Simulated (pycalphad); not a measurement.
Source of the numbers: pycalphad with the COST 507 light-alloy database (1999); pressure 1 atm. These are 1990s assessments: newer ones move some temperatures and phases. Phase fractions are per mole of atoms.

Task: Give the equilibrium state of Al-0.9782Sn-23.37Zn (wt.%) at 780 K.

Result: FCC_A1, fraction 0.982, with 0.15 Sn, 22.6 Zn wt.%; LIQUID, fraction 0.018, with 27.9 Sn, 47.6 Zn wt.%.

Task: Give the equilibrium state of Al-0.9782Sn-23.37Zn (wt.%) at 460 K.

Result: FCC_A1, fraction 0.932, with 0.01 Sn, 11.5 Zn wt.%; HCP_ZN, fraction 0.066, with 0.07 Sn, 99.71 Zn wt.%; BCT_A5, fraction 0.003, with 99.55 Sn, 0.32 Zn wt.%.

FCC_A1 is fcc; HCP_ZN is hcp (Zn); BCT_A5 is bct (Sn).
